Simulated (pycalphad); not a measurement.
Effect of Cu content in Y-Cu

Source of the numbers: pycalphad with the COST 507 light-alloy database (1999); pressure 1 atm. These are 1990s assessments: newer ones move some temperatures and phases. Phase fractions are per mole of atoms.

```
alloy            liquidus (K)  first solid  solidus (K)     phases at 675 K
---------------  ------------  -----------  -----------  ------------------
Y-1.47Cu (at.%)          1766          bcc         1070  hcp 0.97, CUY 0.03
Y-2.95Cu (at.%)          1742          hcp         1070  hcp 0.94, CUY 0.06
Y-5.9Cu (at.%)           1709          hcp         1070  hcp 0.88, CUY 0.12
Y-8.85Cu (at.%)          1681          hcp         1070  hcp 0.82, CUY 0.18
Y-17.7Cu (at.%)          1592          hcp         1070  hcp 0.65, CUY 0.35
Y-23.6Cu (at.%)          1497          hcp         1070  hcp 0.53, CUY 0.47
```

Database names, with the compositions (at.%) that they take in these runs: CUY: Y 50 Cu 50.
